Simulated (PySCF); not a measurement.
Gas-phase reaction: 2 BF₂OH + H₂ → 2 B + 2 F₂ + 2 H₂O

Energies from PySCF, thermal terms from the rigid-rotor harmonic-oscillator model, ideal gas at 1 bar. † marks an energy on the PBE0/def2-TZVP geometry and frequencies; other levels use their own. MP2 freezes the core. 6-31G* has spherical d functions here. Open shells (unrestricted): B (multiplicity 2, electronic degeneracy 6); the rest are closed-shell singlets. Spin-orbit splitting is ignored; it lowers the true energy and changes the entropy of B. B3LYP is the form with VWN-RPA correlation. BF₂OH: computed as isolated molecules; such fragments, hydroxides, amides, oligomers or adducts are transient or little studied in the gas. MP2 isn't extrapolated to the basis-set limit; its ΔH°(298 K) is 3000.6 kJ in def2-SVP and 2937.0 kJ in def2-TZVPP. The harmonic model lacks anharmonicity and excited electronic states, which grow with temperature; levels with a mode under 35 cm⁻¹ are left out. Internal rotation in BF₂OH is treated as a harmonic vibration of one conformer, which makes the entropy rough.

```json
[
 {"level": "B3LYP/6-31G*", "ΔE electronic, kJ": "2918", "ΔH°(298 K), kJ": "2902", "ΔS°(298 K), J/K": "414", "ΔG°(2000 K), kJ": "2079"},
 {"level": "HF/def2-TZVP†", "ΔE electronic, kJ": "2838", "ΔH°(298 K), kJ": "2824", "ΔS°(298 K), J/K": "413", "ΔG°(2000 K), kJ": "2005"},
 {"level": "MP2/def2-SVP†", "ΔE electronic, kJ": "3015", "ΔH°(298 K), kJ": "3001", "ΔS°(298 K), J/K": "413", "ΔG°(2000 K), kJ": "2181"},
 {"level": "MP2/def2-TZVPP†", "ΔE electronic, kJ": "2951", "ΔH°(298 K), kJ": "2937", "ΔS°(298 K), J/K": "413", "ΔG°(2000 K), kJ": "2118"},
 {"level": "ωB97X-V/def2-TZVP†", "ΔE electronic, kJ": "2875", "ΔH°(298 K), kJ": "2861", "ΔS°(298 K), J/K": "413", "ΔG°(2000 K), kJ": "2042"}
]
```
ΔH° is lowest at HF/def2-TZVP† and highest at MP2/def2-SVP†. No reference value is set beside these.
